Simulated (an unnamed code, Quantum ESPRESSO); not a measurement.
# Li₃In (P1, 4 atoms in the cell) computed with different codes at matched settings

Self-consistent single point, at a second geometry (lattice scaled by 0.98). First geometry:

```
CELL_PARAMETERS angstrom
      0.00000     3.29347     3.29347
      3.29347     0.00000     3.29347
      3.29347     3.29347     0.00000
ATOMIC_POSITIONS crystal
  Li 0.24302 0.25498 0.25146
  Li 0.75561 0.74692 0.74587
  Li 0.50309 0.49569 0.50352
  In 0.99827 0.00241 0.99915
```

Shared settings, as the unnamed code writes them: kpoints.mp_grid.grid = 6 6 6; scf.occupations.method = gaussian; scf.occupations.width = 0.136 eV. Potentials and cutoffs stand in the table.

```json
[
 {"code": "Quantum ESPRESSO", "model": "PBEsol, GBRV 1.5 ultrasoft (PBESOL) pseudopotentials", "ΔF from the first geometry (meV/atom)": "5.1", "pressure (GPa)": "1.25", "largest force (eV/Å)": "0.081", "cutoff": "40 Ry"},
 {"code": "unnamed code", "model": "PBEsol, PAW files made with PBE", "ΔF from the first geometry (meV/atom)": "5.0", "pressure (GPa)": "1.68", "largest force (eV/Å)": "0.081", "cutoff": "420 eV"}
]
```

For Quantum ESPRESSO (by 0.4 GPa) the energy change implies a higher mean pressure, against the two pressures, than for the other programs: a sign of finite-basis (Pulay) stress.

Size of the force on each atom (eV/Å): Sizes of forces hide their directions.

```json
[
 {"code": "Quantum ESPRESSO", "Li1": "0.081", "Li2": "0.079", "Li3": "0.062", "In4": "0.031"},
 {"code": "unnamed code", "Li1": "0.081", "Li2": "0.079", "Li3": "0.062", "In4": "0.031"}
]
```

The spread over the programs that give each value: ΔF from the first geometry within 0.1 meV/atom; pressure within 0.43 GPa; largest force within 0.000 eV/Å.

The unnamed code's pressure is given at a fixed set of plane waves, as the other plane-wave codes print theirs.

The starting cell comes from a database of computed structures (which also holds hypothetical and non-ambient phases and stackings), without a prior relaxation at this level. Its atoms were displaced at random from the sites of space group no. 225. For this run, on top of that: lattice scaled by 0.98.

Keys are those of the unnamed code.
